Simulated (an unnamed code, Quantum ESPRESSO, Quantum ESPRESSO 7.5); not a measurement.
# Screening and band shifts of Hf2NO2 MXene, 1 layer

Aim: how Hf2NO2 MXene, 1 layer screens a field along its normal, and what the field does to its bands.

Main program and level: Quantum ESPRESSO 7.5; plane-wave DFT, RPBE, GBRV ultrasoft pseudopotentials made under PBE (geometry and cross-check by the unnamed code with PAW datasets; geometry under PBE).

Report form: the programs' logs are mostly left out.

## 1. Set-up

The cell holds 5 atoms: 2 O, 2 Hf and 1 N. Its edges and angles: a = 3.217 Å, b = 3.217 Å, c = 22.025 Å, α = 90.0°, β = 90.0°, γ = 120.0°. It derives from Hf2NO2. Vacuum lies along c.

This run has no spin polarisation although its electron count is odd. A spin-polarised state was not tried and may lie lower.

## 2. Relaxation with the unnamed code

The geometry comes first, from a plane-wave PAW code, so that the later runs on this slab share one structure.

Contents of input.yaml:

```yaml
crystal:
  lattice:
    - [3.2175, 0.0, 0.0]
    - [-1.60875, 2.7864367367, 0.0]
    - [0.0, 0.0, 22.0246026414]
  atoms:
    - { symbol: O, position: [0.3333333333, 0.6666666667, 0.3859320478] }
    - { symbol: Hf, position: [0.6666666667, 0.3333333333, 0.4423581075] }
    - { symbol: "N", position: [0.0, 0.0, 0.5] }
    - { symbol: Hf, position: [0.3333333333, 0.6666666667, 0.5576418925] }
    - { symbol: O, position: [0.6666666667, 0.3333333333, 0.6140679522] }
kpoints:
  mp_grid: { grid: [12, 12, 1] }
hamiltonian:
  xc: pbe
scf:
  occupations: { method: fermi_dirac, width: 0.05 }
  convergence: { dr2_threshold: 1.0e-08 }
efield:
  axis: 3
  dipole_correction: true
  ramp_position: 0.97
  ramp_width: 0.04
relax:
  f_tol: 0.01
  cell: { fix: [c, alpha, beta] }
output:
  write_potential: true
  write_density: true
  volumetric_format: npy
```

Run with:

```console
> dft run input.yaml --threads 4 --pin off --max-ram 8192MiB --backend cpu --events-out ev --progress --plain --runs-dir out
```

Run time: 23 s. Hardware: 4 threads of Arm Neoverse V2, shared host; peak memory 0.57 GiB; 86 s of CPU time.

Relaxation path:

| step | energy less that of the first step (eV) | largest force component (eV/Å) | pressure (GPa) | volume (Å³) |
| --- | --- | --- | --- | --- |
| 1 | 0.0000 | 4.6004 | -2.76 | 197.46 |
| 2 | -0.7498 | 2.4880 | 0.26 | 199.12 |
| 3 | -0.8968 | 0.4098 | -0.55 | 204.75 |
| 4 | -0.9538 | 0.2533 | -0.47 | 198.60 |
| 5 | -0.9591 | 0.0106 | -0.02 | 198.92 |
| 6 | -0.9591 | 0.0014 | 0.00 | 198.95 |
| 7* | -0.9611 | 0.0019 | 0.01 | 198.95 |

Relaxation steps marked * repeat the geometry before them on a plane-wave basis chosen anew for their cell, so energy and pressure can jump there.

| cell as run | before | after | change |
| --- | --- | --- | --- |
| a (Å) | 3.217 | 3.230 | +0.4 % |
| b (Å) | 3.217 | 3.230 | +0.4 % |

The atoms that moved most (Å, along periodic axes as changes of fractional coordinates times the final cell, across vacuum about the mean position):

| atom | dx | dy | dz | length |
| --- | --- | --- | --- | --- |
| O1 | 0.000 | 0.000 | 0.190 | 0.190 |
| O5 | 0.000 | 0.000 | -0.190 | 0.190 |
| Hf2 | 0.000 | 0.000 | -0.069 | 0.069 |
| Hf4 | 0.000 | 0.000 | 0.069 | 0.069 |

The relaxed structure:

```xyz
5
Lattice="3.2296 0.0000 0.0000 -1.6148 2.7969 0.0000 0.0000 0.0000 22.0246" Properties=species:S:1:pos:R:3
O     0.0000    1.8646    8.6903
Hf    1.6148    0.9323    9.6743
N     0.0000    0.0000   11.0123
Hf    0.0000    1.8646   12.3503
O     1.6148    0.9323   13.3343
```

This step gave:

| Property | Result |
| --- | --- |
| free energy | -32969.2581 eV |
| energy at zero smearing | -32969.2484 eV |
| smearing term TS | 0.01949 eV |
| Fermi energy | 2.607 eV |
| symmetry operations | 6 |
| work function of the upper face | 4.495 eV |
| work function of the lower face | 4.495 eV |
| dipole along the normal | -1.17e-6 e·Å |

## 3. Ground state: no field

The zero-field run is the reference. tefield and dipfield are on already, so that all runs share k-points and boundary.

Level of this step: plane-wave DFT, RPBE, GBRV ultrasoft pseudopotentials made under PBE (Quantum ESPRESSO 7.5). input_dft overrides the functional of the files.

Contents of f0.in:

```
&control
  prefix = 'f0'
  outdir = './out'
  pseudo_dir = './pseudo'
  calculation = 'scf'
  tprnfor = .true.
  tefield = .true.
  dipfield = .true.
/
&system
  ibrav = 0
  nat = 5
  ntyp = 3
  ecutwfc = 40
  ecutrho = 200
  input_dft = 'rpbe'
  occupations = 'smearing'
  smearing = 'fd'
  degauss = 0.004
  edir = 3
  emaxpos = 0.97
  eopreg = 0.04
  eamp = 0.0
/
&electrons
  conv_thr = 1e-09
  mixing_beta = 0.4
  electron_maxstep = 120
  mixing_mode = 'plain'
/
ATOMIC_SPECIES
  O   15.9990  o_pbe_v1.2.uspp.F.UPF
  Hf  178.4900  hf_pbe_v1.uspp.F.UPF
  N   14.0070  n_pbe_v1.2.uspp.F.UPF
CELL_PARAMETERS angstrom
  3.22963419646884 0.00000000000000 0.00000000000000
  -1.61481709823442 2.79694525907296 -0.00000000000000
  0.00000000000000 0.00000000000000 22.02460264140000
ATOMIC_POSITIONS crystal
  O   0.333333333333 0.666666666667 0.394572722355
  Hf  0.666666666667 0.333333333333 0.439247780641
  N   0.000000000000 -0.000000000000 0.500000000532
  Hf  0.333333333333 0.666666666667 0.560752203541
  O   0.666666666667 0.333333333333 0.605427292930
K_POINTS automatic
  12 12 1 0 0 0
```

Run with:

```console
> OMP_NUM_THREADS=1 mpirun -n 4 pw.x -nk 4 -in f0.in > f0.out
```

Read from the output:

```
free energy             : -5490.7592 eV
energy at zero smearing : -5490.7484 eV
Fermi energy            : 1.593 eV
dipole along the normal : -2.08e-5 e·Å
```

The run needed 14 iterations to bring the estimated error under 1e-09 Ry; the largest force on any atom, held or free, is 0.12 eV/Å.

## 4. Potential by pp.x

plot_num = 11 writes the bare and Hartree potential. It leaves out exchange and correlation, which fade slowly, so it flattens close to the surface.

Contents of f0.pot.in:

```
&inputpp
  prefix = 'f0'
  outdir = './out'
  filplot = 'f0.pot.dat'
  plot_num = 11
/
```

Run with:

```console
> OMP_NUM_THREADS=1 mpirun -n 4 pp.x -in f0.pot.in > f0.pot.out
```

Numbers from this step:

```
work function of the upper face                                       : 4.349 eV
slope of the potential above                                          : 1.32e-5 eV/Å
upper vacuum line continued to the top atoms, over the Fermi level    : 4.349 eV
work function of the lower face                                       : 4.349 eV
slope of the potential below                                          : -1.31e-5 eV/Å
lower vacuum line continued to the bottom atoms, over the Fermi level : 4.349 eV
```

The vacuum is flat to 0.1 meV/Å, so its level is well defined. Inside the slab the curve depends on the local part of the pseudopotentials; only the vacuum level has a meaning of its own.

## 5. Bands along a path: no field

A bands run reads the converged density and follows the path given under K_POINTS.

f0.bands.in, as its differences from the input of step 3:

```diff
@@ -1,7 +1,6 @@
 &control
-  prefix = 'f0'
+  prefix = 'f0.bands'
   outdir = './out'
   pseudo_dir = './pseudo'
-  calculation = 'scf'
-  tprnfor = .true.
+  calculation = 'bands'
   tefield = .true.
@@ -23,8 +22,9 @@
   eamp = 0.0
+  nbnd = 26
 /
 &electrons
-  conv_thr = 1e-09
+  conv_thr = 1e-07
   mixing_beta = 0.4
   electron_maxstep = 120
-  mixing_mode = 'plain'
+  mixing_mode = 'local-TF'
 /
@@ -44,3 +44,7 @@
   O   0.666666666667 0.333333333333 0.605427292930
-K_POINTS automatic
-  12 12 1 0 0 0
+K_POINTS crystal_b
+4
+  0.0000000000 0.0000000000 0.0000000000 14
+  0.5000000000 0.0000000000 0.0000000000 14
+  0.3333333333 0.3333333333 0.0000000000 14
+  0.0000000000 0.0000000000 0.0000000000 1
```

Run with:

```console
> cp -r out/f0.save out/f0.bands.save
> cp out/f0.xml out/f0.bands.xml
> OMP_NUM_THREADS=1 mpirun -n 4 pw.x -nk 4 -in f0.bands.in > f0.bands.out
```

Band numbers count within the set of bands kept for display. Electronic bands along the path, in eV, zero at the Fermi level; # counts the bands kept:

| point | #6 | #7 | #8 | #9 | #10 | #11 | #12 | #13 |
| --- | --- | --- | --- | --- | --- | --- | --- | --- |
| Γ | -5.76 | -3.91 | -3.48 | -3.48 | 0.65 | 0.65 | 0.69 | 2.24 |
| halfway | -5.56 | -4.75 | -4.22 | -3.81 | -0.34 | 1.62 | 2.00 | 2.67 |
| M | -5.09 | -5.05 | -4.24 | -4.11 | -0.80 | 1.99 | 3.00 | 3.61 |
| halfway | -5.31 | -4.96 | -4.67 | -4.13 | -0.01 | 2.21 | 2.42 | 2.56 |
| K | -5.18 | -5.18 | -4.52 | -4.52 | 1.09 | 1.66 | 1.66 | 2.88 |
| halfway | -5.44 | -4.74 | -4.56 | -3.89 | 0.18 | 0.93 | 2.46 | 2.79 |
| Γ | -5.76 | -3.91 | -3.48 | -3.48 | 0.65 | 0.65 | 0.69 | 2.24 |

## 6. SCF with pw.x: field 0.1 V/Å

eamp is the field in Hartree atomic units (1 a.u. = 51.42 V/Å). With dipfield on, it is the field in the vacuum beside an isolated sheet. The run starts from the density of the one before.

f1.in, as its differences from the input of step 3:

```diff
@@ -1,3 +1,3 @@
 &control
-  prefix = 'f0'
+  prefix = 'f1'
   outdir = './out'
@@ -22,3 +22,3 @@
   eopreg = 0.04
-  eamp = 0.0
+  eamp = 0.00194469
 /
@@ -29,2 +29,3 @@
   mixing_mode = 'plain'
+  startingpot = 'file'
 /
```

Run with:

```console
> cp -r out/f0.save out/f1.save
> OMP_NUM_THREADS=1 mpirun -n 4 pw.x -nk 4 -in f1.in > f1.out
```

Numbers from this step:

* free energy: -5490.7606 eV
* energy at zero smearing: -5490.7498 eV
* Fermi energy: 1.609 eV
* dipole along the normal: 0.02804 e·Å

The dipole goes from -0.0000 to 0.0280 e Å, 0.2806 e Å per V/Å.

## 7. Potential by pp.x

Contents of f1.pot.in:

```
&inputpp
  prefix = 'f1'
  outdir = './out'
  filplot = 'f1.pot.dat'
  plot_num = 11
/
```

Run with:

```console
> OMP_NUM_THREADS=1 mpirun -n 4 pp.x -in f1.pot.in > f1.pot.out
```

Numbers from this step:

```
slope of the potential above                                          : 0.1000 eV/Å
upper vacuum line continued to the top atoms, over the Fermi level    : 4.301 eV
slope of the potential below                                          : 0.09999 eV/Å
lower vacuum line continued to the bottom atoms, over the Fermi level : 4.398 eV
```

The slope in the vacuum is 0.100 eV/Å for an applied 0.10 V/Å, as it should be.

## 8. Ground state: field 0.2 V/Å

f2.in, as its differences from the input of step 6:

```diff
@@ -1,3 +1,3 @@
 &control
-  prefix = 'f1'
+  prefix = 'f2'
   outdir = './out'
@@ -22,3 +22,3 @@
   eopreg = 0.04
-  eamp = 0.00194469
+  eamp = 0.00388938
 /
```

Run with:

```console
> cp -r out/f0.save out/f2.save
> OMP_NUM_THREADS=1 mpirun -n 4 pw.x -nk 4 -in f2.in > f2.out
```

Read from the output:

| Quantity | Value |
| --- | --- |
| free energy | -5490.7648 eV |
| energy at zero smearing | -5490.7540 eV |
| Fermi energy | 1.625 eV |
| dipole along the normal | 0.05600 e·Å |

The dipole goes from -0.0000 to 0.0560 e Å, 0.2801 e Å per V/Å.

## 9. Potential by pp.x

Contents of f2.pot.in:

```
&inputpp
  prefix = 'f2'
  outdir = './out'
  filplot = 'f2.pot.dat'
  plot_num = 11
/
```

Run with:

```console
> OMP_NUM_THREADS=1 mpirun -n 4 pp.x -in f2.pot.in > f2.pot.out
```

Numbers from this step:

- slope of the potential above: 0.2000 eV/Å
- upper vacuum line continued to the top atoms, over the Fermi level: 4.254 eV
- slope of the potential below: 0.2000 eV/Å
- lower vacuum line continued to the bottom atoms, over the Fermi level: 4.447 eV

The slope in the vacuum is 0.200 eV/Å for an applied 0.20 V/Å, as it should be.

## 10. Bands along a path: field 0.2 V/Å

f2.bands.in, as its differences from the input of step 5:

```diff
@@ -1,3 +1,3 @@
 &control
-  prefix = 'f0.bands'
+  prefix = 'f2.bands'
   outdir = './out'
@@ -21,3 +21,3 @@
   eopreg = 0.04
-  eamp = 0.0
+  eamp = 0.00388938
   nbnd = 26
```

Run with:

```console
> cp -r out/f2.save out/f2.bands.save
> cp out/f2.xml out/f2.bands.xml
> OMP_NUM_THREADS=1 mpirun -n 4 pw.x -nk 4 -in f2.bands.in > f2.bands.out
```

Band numbers count within the set of bands kept for display. Electronic bands along the path, in eV, zero at the Fermi level; # counts the bands kept:

| point | #6 | #7 | #8 | #9 | #10 | #11 | #12 | #13 |
| --- | --- | --- | --- | --- | --- | --- | --- | --- |
| Γ | -5.76 | -3.91 | -3.48 | -3.48 | 0.65 | 0.65 | 0.69 | 2.11 |
| halfway | -5.55 | -4.75 | -4.22 | -3.81 | -0.34 | 1.62 | 2.00 | 2.67 |
| M | -5.12 | -5.02 | -4.24 | -4.11 | -0.80 | 1.99 | 3.00 | 3.61 |
| halfway | -5.32 | -4.96 | -4.66 | -4.13 | -0.01 | 2.21 | 2.42 | 2.56 |
| K | -5.19 | -5.16 | -4.54 | -4.49 | 1.09 | 1.65 | 1.67 | 2.88 |
| halfway | -5.44 | -4.74 | -4.56 | -3.89 | 0.18 | 0.93 | 2.46 | 2.79 |
| Γ | -5.76 | -3.91 | -3.48 | -3.48 | 0.65 | 0.65 | 0.69 | 2.11 |

Upper empty bands that drop with the field can be states of the vacuum, held by the sawtooth; they depend on the cell's width.

## 11. Self-consistent run: field 0.4 V/Å

f3.in, as its differences from the input of step 8:

```diff
@@ -1,3 +1,3 @@
 &control
-  prefix = 'f2'
+  prefix = 'f3'
   outdir = './out'
@@ -22,3 +22,3 @@
   eopreg = 0.04
-  eamp = 0.00388938
+  eamp = 0.00777876
 /
```

Run with:

```console
> cp -r out/f0.save out/f3.save
> OMP_NUM_THREADS=1 mpirun -n 4 pw.x -nk 4 -in f3.in > f3.out
```

Numbers from this step:

* free energy: -5490.7816 eV
* energy at zero smearing: -5490.7708 eV
* Fermi energy: 1.653 eV
* dipole along the normal: 0.1121 e·Å

The dipole goes from -0.0000 to 0.1121 e Å, 0.2802 e Å per V/Å.

## 12. Potential by pp.x

Contents of f3.pot.in:

```
&inputpp
  prefix = 'f3'
  outdir = './out'
  filplot = 'f3.pot.dat'
  plot_num = 11
/
```

Run with:

```console
> OMP_NUM_THREADS=1 mpirun -n 4 pp.x -in f3.pot.in > f3.pot.out
```

Read from the output:

| Property | Result |
| --- | --- |
| slope of the potential above | 0.4000 eV/Å |
| upper vacuum line continued to the top atoms, over the Fermi level | 4.163 eV |
| slope of the potential below | 0.4000 eV/Å |
| lower vacuum line continued to the bottom atoms, over the Fermi level | 4.550 eV |

The slope in the vacuum is 0.400 eV/Å for an applied 0.40 V/Å, as it should be.

Each curve counts from the Fermi level of its own run.

The runs together. Potential energy against z:

| z (Å) | potential at 0 V/Å (eV) | potential at 0.1 V/Å (eV) | potential at 0.2 V/Å (eV) | potential at 0.4 V/Å (eV) |
| --- | --- | --- | --- | --- |
| 0 | 4.35 | 3.94 | 3.53 | 2.72 |
| 1 | 4.35 | 3.63 | 2.91 | 1.47 |
| 2 | 4.35 | 3.73 | 3.11 | 1.87 |
| 3 | 4.35 | 3.83 | 3.31 | 2.27 |
| 4 | 4.35 | 3.93 | 3.51 | 2.67 |
| 5 | 4.35 | 4.03 | 3.71 | 3.07 |
| 6 | 4.35 | 4.13 | 3.91 | 3.47 |
| 7 | 4.28 | 4.16 | 4.03 | 3.79 |
| 8 | 2.12 | 2.08 | 2.04 | 1.95 |
| 9 | -11.4 | -11.5 | -11.5 | -11.5 |
| 10 | -9.05 | -9.05 | -9.06 | -9.06 |
| 11 | -11.0 | -11.0 | -11.0 | -11.0 |
| 12 | -9.03 | -9.03 | -9.02 | -9.02 |
| 13 | -11.3 | -11.3 | -11.3 | -11.2 |
| 14 | 1.95 | 1.99 | 2.03 | 2.12 |
| 15 | 4.27 | 4.39 | 4.52 | 4.76 |
| 16 | 4.35 | 4.56 | 4.78 | 5.23 |
| 17 | 4.35 | 4.67 | 4.99 | 5.63 |
| 18 | 4.35 | 4.77 | 5.19 | 6.03 |
| 19 | 4.35 | 4.87 | 5.39 | 6.43 |
| 20 | 4.35 | 4.97 | 5.59 | 6.83 |
| 21 | 4.35 | 5.07 | 5.79 | 7.23 |

## 13. Bands along a path: field 0.4 V/Å

f3.bands.in, as its differences from the input of step 10:

```diff
@@ -1,3 +1,3 @@
 &control
-  prefix = 'f2.bands'
+  prefix = 'f3.bands'
   outdir = './out'
@@ -21,3 +21,3 @@
   eopreg = 0.04
-  eamp = 0.00388938
+  eamp = 0.00777876
   nbnd = 26
```

Run with:

```console
> cp -r out/f3.save out/f3.bands.save
> cp out/f3.xml out/f3.bands.xml
> OMP_NUM_THREADS=1 mpirun -n 4 pw.x -nk 4 -in f3.bands.in > f3.bands.out
```

Band numbers count within the set of bands kept for display. The electronic bands at the labelled points (eV, zero at the Fermi level; # counts the bands kept):

| point | #6 | #7 | #8 | #9 | #10 | #11 | #12 | #13 |
| --- | --- | --- | --- | --- | --- | --- | --- | --- |
| Γ | -5.76 | -3.91 | -3.48 | -3.48 | 0.65 | 0.65 | 0.69 | 1.28 |
| halfway | -5.55 | -4.75 | -4.22 | -3.81 | -0.34 | 1.62 | 2.00 | 2.47 |
| M | -5.16 | -4.99 | -4.23 | -4.11 | -0.80 | 1.99 | 3.00 | 3.61 |
| halfway | -5.32 | -4.96 | -4.66 | -4.13 | -0.01 | 2.21 | 2.42 | 2.57 |
| K | -5.21 | -5.16 | -4.56 | -4.46 | 1.09 | 1.64 | 1.68 | 2.89 |
| halfway | -5.44 | -4.75 | -4.55 | -3.88 | 0.18 | 0.93 | 2.46 | 2.78 |
| Γ | -5.76 | -3.91 | -3.48 | -3.48 | 0.65 | 0.65 | 0.69 | 1.28 |

Upper empty bands that drop with the field can be states of the vacuum, held by the sawtooth; they depend on the cell's width.

## 14. Density by pp.x

The density shows how far the electrons spill into the vacuum.

Contents of f0.rho.in:

```
&inputpp
  prefix = 'f0'
  outdir = './out'
  filplot = 'f0.rho.dat'
  plot_num = 0
/
```

Run with:

```console
> OMP_NUM_THREADS=1 mpirun -n 4 pp.x -in f0.rho.in > f0.rho.out
```

This step gave:

- electrons by integration: 41.00 e

The valence density, planar mean oscillates, so the rows of the table below give means over windows of 1 Å about each position, cut where the curve ends. Its maxima inside the range that stand out by 2 % of the span (Å: e/Å³): 9.4: 1.01, 9.9: 0.924, 11.0: 0.670, 12.2: 0.924, 12.6: 1.01. Its minima: 9.8: 0.887, 10.4: 0.516, 11.6: 0.516, 12.3: 0.887.

Mean over planes. Valence density, planar mean against z; means over each step:

| z (Å) | valence density, planar mean (e/Å³) |
| --- | --- |
| 5 | 1.0e-5 |
| 6 | 2.4e-4 |
| 7 | 0.00713 |
| 8 | 0.246 |
| 9 | 0.912 |
| 10 | 0.793 |
| 11 | 0.608 |
| 12 | 0.782 |
| 13 | 0.917 |
| 14 | 0.265 |
| 15 | 0.00777 |
| 16 | 2.6e-4 |
| 17 | 1.1e-5 |

Valence density in the ca plane at fractional y = 0.333, with atoms of Hf and O within 0.2 Å of it. It is the smooth field of the valence electrons, not physical close to the nuclei.

Ten steps, logarithmic in the rise over the least value, from '0' (0.0 e/Å³) to '9' (6.7 e/Å³), each cell a mean:
```
00000000000000000001235775333233455421000000
00000000000000000000258888532224689741000000
00000000000000000000258208532224799842000000
00000000000000000001247887432224688641000000
00000000000000000001235665333333455420000000
00000000000000000012333333344344432110000000
00000000000000000012343323444445421100000000
00000000000000000012333333344344332210000000
```
Columns run along c (16.0 Å, from fractional 0.05 to 0.78 of the cell), rows up along a (3.2 Å). Atoms in or near the plane, at fractional coordinates: Hf at (0.44, 0.67), O at (0.61, 0.67).

The density integrates to 41.000 electrons, as the 41 of the input ask.

## 15. Valence density

Contents of f2.rho.in:

```
&inputpp
  prefix = 'f2'
  outdir = './out'
  filplot = 'f2.rho.dat'
  plot_num = 0
/
```

Run with:

```console
> OMP_NUM_THREADS=1 mpirun -n 4 pp.x -in f2.rho.in > f2.rho.out
```

(Part 1 of 2 ends here.)

[Logs are printed without paths, hosts, clocks, repeated set-up lines and the standing remarks that a program may print on its own settings, such as how far it seeks lower states.]

[Hosts, paths, dates, database ids (printed as entryN), source tags and the programs' standing remarks are cut or masked in the printed files.]

[Maps of the electrostatic potential energy from the unnamed code leave out the sawtooth potential of an applied field or a dipole correction, so their vacuum need not be flat; planar profiles and work functions include it.]
